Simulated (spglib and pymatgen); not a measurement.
## Hg3AsO5 in P2₁/c

Space group P2₁/c (No. 14); a = 7.0240 Å, b = 9.1264 Å, c = 10.6032 Å, α = γ = 90.00°, β = 122.22°

```json
[
 {"atom": "Hg", "site": "4e", "symmetry": "1", "x": "0.3400", "y": "0.1373", "z": "0.3458"},
 {"atom": "Hg", "site": "4e", "symmetry": "1", "x": "0.2276", "y": "0.4930", "z": "0.4853"},
 {"atom": "Hg", "site": "4e", "symmetry": "1", "x": "0.0416", "y": "0.3692", "z": "0.0537"},
 {"atom": "As", "site": "4e", "symmetry": "1", "x": "0.6988", "y": "0.2604", "z": "0.2110"},
 {"atom": "O", "site": "4e", "symmetry": "1", "x": "0.1395", "y": "0.1366", "z": "0.1154"},
 {"atom": "O", "site": "4e", "symmetry": "1", "x": "0.3337", "y": "0.7699", "z": "0.1420"},
 {"atom": "O", "site": "4e", "symmetry": "1", "x": "0.0454", "y": "0.8220", "z": "0.2439"},
 {"atom": "O", "site": "4e", "symmetry": "1", "x": "0.4864", "y": "0.3708", "z": "0.0768"},
 {"atom": "O", "site": "4e", "symmetry": "1", "x": "0.6497", "y": "0.0834", "z": "0.1455"}
]
```

Task: How many optical modes are there at Γ, of which symmetry, and which show in IR and Raman spectra?

Result: Point group 2/m, 36 atoms in the primitive cell, 108 modes. Γ = 27Ag + 27Bg + 27Au + 27Bu. Acoustic: Au + 2Bu. IR active: 26Au + 25Bu. Raman active: 27Ag + 27Bg. Silent: none. (Labels as in phonopy's character tables, standard setting.)

Task: Which tensor components does the point group allow?

Result: 
| Item | Result |
|---|---|
| Point group | 2/m |
| Centre of inversion | yes |
| Chiral (Sohncke) group | no |
| Spontaneous polarisation | forbidden |
| Dielectric tensor | 4 independent; non-zero ε11, ε22, ε33, ε13 |
| Piezoelectric tensor | all zero |
| Elastic tensor | 13 independent; non-zero C11, C12, C13, C15, C22, C23, C25, C33, C35, C44, C46, C55, C66 |

(Cartesian frame: b along y, a along x; Voigt indices.)

Structure: Materials Project mp-1203433, relaxed with DFT. (spglib and pymatgen; tolerance 0.01 Å.)
